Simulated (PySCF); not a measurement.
Gas-phase reaction: C₄H₆ (butadiene) + 2 H → 2 C₂H₄

Method: PySCF energies plus ideal-gas RRHO corrections (1 bar). Table values come from the NASA 1993 polynomials. † marks an energy on the PBE0/def2-TZVP geometry and frequencies; other levels use their own. MP2 freezes the core. 6-31G* has spherical d functions here. Open shells (unrestricted): H (multiplicity 2); the rest are closed-shell singlets. B3LYP is the form with VWN-RPA correlation. MP2 isn't extrapolated to the basis-set limit; its ΔH°(298 K) is -389.3 kJ in def2-SVP and -410.6 kJ in def2-TZVPP. The harmonic model lacks anharmonicity and excited electronic states, which grow with temperature; levels with a mode under 35 cm⁻¹ are left out. Internal rotation in C₄H₆ (butadiene) is treated as a harmonic vibration of one conformer, which makes the entropy rough.

```json
[
 {"level": "table", "ΔH°(298 K), kJ": "-441.0", "minus table": "-", "ΔG°(600 K), kJ": "-394.8"},
 {"level": "B3LYP/6-31G*", "ΔH°(298 K), kJ": "-440.1", "minus table": "0.9", "ΔG°(600 K), kJ": "-395.6"},
 {"level": "BLYP/def2-TZVP†", "ΔH°(298 K), kJ": "-442.8", "minus table": "-1.8", "ΔG°(600 K), kJ": "-398.1"},
 {"level": "HF/6-31G*", "ΔH°(298 K), kJ": "-345.4", "minus table": "95.6", "ΔG°(600 K), kJ": "-301.1"},
 {"level": "HF/def2-TZVP†", "ΔH°(298 K), kJ": "-356.3", "minus table": "84.7", "ΔG°(600 K), kJ": "-311.6"},
 {"level": "M06-2X/def2-TZVP†", "ΔH°(298 K), kJ": "-433.0", "minus table": "8.0", "ΔG°(600 K), kJ": "-388.3"},
 {"level": "MP2/def2-SVP†", "ΔH°(298 K), kJ": "-389.3", "minus table": "51.7", "ΔG°(600 K), kJ": "-344.6"},
 {"level": "PBE0/def2-QZVP†", "ΔH°(298 K), kJ": "-420.1", "minus table": "20.9", "ΔG°(600 K), kJ": "-375.4"},
 {"level": "PBE0/def2-SVP†", "ΔH°(298 K), kJ": "-407.2", "minus table": "33.8", "ΔG°(600 K), kJ": "-362.6"},
 {"level": "r2SCAN/def2-TZVP†", "ΔH°(298 K), kJ": "-424.0", "minus table": "17.0", "ΔG°(600 K), kJ": "-379.4"},
 {"level": "ωB97M-V/def2-TZVP†", "ΔH°(298 K), kJ": "-439.6", "minus table": "1.4", "ΔG°(600 K), kJ": "-394.9"},
 {"level": "ωB97X-V/def2-TZVP†", "ΔH°(298 K), kJ": "-436.4", "minus table": "4.6", "ΔG°(600 K), kJ": "-391.7"}
]
```
